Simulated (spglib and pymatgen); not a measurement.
```cif
data_Gd6Pd4
_chemical_formula_sum 'Gd6 Pd4'
_space_group_name_H-M_alt 'P4/mbm'
_space_group_IT_number 127
_space_group_name_Hall '-P 4 2ab'
_cell_length_a 7.80571
_cell_length_b 7.80571
_cell_length_c 4.02180
_cell_angle_alpha 90.000
_cell_angle_beta 90.000
_cell_angle_gamma 90.000
loop_
_atom_site_label
_atom_site_type_symbol
_atom_site_symmetry_multiplicity
_atom_site_Wyckoff_symbol
_atom_site_fract_x
_atom_site_fract_y
_atom_site_fract_z
_atom_site_occupancy
Gd1 Gd 4 h 0.33519 0.16481 0.50000 1
Gd2 Gd 2 a 0.00000 0.00000 0.00000 1
Pd1 Pd 4 g 0.13176 0.36824 0.00000 1
```

Q: Which lines does a powder of this crystal give with Fe Kα radiation (λ = 1.93735 Å)?

A: Simulated powder pattern, Fe Kα, λ = 1.93735 Å (kinematic, ideal powder, no thermal factors, no anomalous dispersion; the 30 strongest lines at most, above 1 %, up to 2θ = 90°):

```csv
2θ (°),I/Imax (%),hkl
27.87,1.2,(001)
32.22,3.3,(210)
34.68,10,(111)
40.47,31,(201)
41.10,9.4,(220)
43.12,100,(211)
46.21,49,(310)
50.39,1.5,(221)
53.16,2.7,(320)
54.83,4.2,(311)
57.59,16,(002)
59.52,3.3,(400)
61.08,4.7,(321)
61.55,4.6,(410)
63.54,4.5,(330)
66.97,1.2,(401)
67.42,5.8,(420)
67.55,1.1,(212)
68.88,11,(411)
70.76,8.7,(331)
73.17,3.8,(222)
74.46,1.2,(421)
76.83,23,(312)
78.51,1.6,(510)
82.21,1.5,(322)
85.23,9.3,(511)
87.53,2.3,(402)
89.18,4.7,(440)
89.30,3.7,(412)
```

Coordinates from mp-22077 of the Materials Project (computed, not measured). (spglib and pymatgen; tolerance 0.01 Å.)
